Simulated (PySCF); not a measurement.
Gas-phase reaction: I₂ + BrCl ⇌ IBr + ICl

Computed with PySCF and rigid-rotor harmonic-oscillator thermochemistry at 1 bar. † marks an energy on the PBE0/def2-TZVP geometry and frequencies. CCSD(T) freezes the core. All species are closed-shell singlets. I: scalar-relativistic def2 core potential, no spin-orbit coupling. Br: all electrons, no relativistic terms. CCSD(T) isn't extrapolated to the basis-set limit.

CCSD(T)/def2-TZVPP† gives ΔH°(298 K) = -15 kJ.

**Question.** What do PBE0/def2-SVP†, M06-2X/def2-TZVP†, PBE/def2-TZVP† give?

**Answer.** PBE0/def2-SVP†: -11 kJ; M06-2X/def2-TZVP†: -13 kJ; PBE/def2-TZVP†: -14 kJ. For scale, ΔH°(298 K) is -15 kJ at this level, -16 kJ at ωB97M-V/def2-TZVP†, and runs from -17 to -2 kJ over the 18 levels computed.
